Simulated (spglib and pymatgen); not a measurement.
# Al₁₂Tc structure problem

```
CELL_PARAMETERS angstrom
     -3.73447     3.73447     3.73447
      3.73447    -3.73447     3.73447
      3.73447     3.73447    -3.73447
ATOMIC_POSITIONS crystal
  Al 0.30810 0.18700 0.49510
  Al 0.69190 0.81300 0.50490
  Al 0.69190 0.18700 0.87890
  Al 0.30810 0.81300 0.12110
  Al 0.49510 0.30810 0.18700
  Al 0.50490 0.69190 0.81300
  Al 0.87890 0.69190 0.18700
  Al 0.12110 0.30810 0.81300
  Al 0.18700 0.49510 0.30810
  Al 0.81300 0.50490 0.69190
  Al 0.18700 0.87890 0.69190
  Al 0.81300 0.12110 0.30810
  Tc 0.00000 0.00000 0.00000
```

### Question
Give the reciprocal lattice vectors (with 2π) and the volume of the Brillouin zone.

### Answer
rows in 1/Å:
```
0.0000  0.8412  0.8412
0.8412  0.0000  0.8412
0.8412  0.8412  0.0000
```

Zone volume 1.191 Å⁻³.

### Question
How many irreducible k-points remain of a Γ-centred 6×6×6 mesh, with time reversal?

### Answer
18 of 216.

### Question
Give a standard band path and its points in this reciprocal basis.

### Answer
Several could match; the one computed here: the path of Hinuma et al. (seekpath, lattice type cI1): Γ–H, H–N, N–Γ, Γ–P, P–H, P–N.

```
point      k1       k2      k3
-----  ------  -------  ------
Γ      0.0000   0.0000  0.0000
H      0.5000  -0.5000  0.5000
N      0.0000   0.0000  0.5000
P      0.2500   0.2500  0.2500
```

Structure: Materials Project mp-16719, relaxed with DFT. (spglib and pymatgen; tolerance 0.01 Å.)
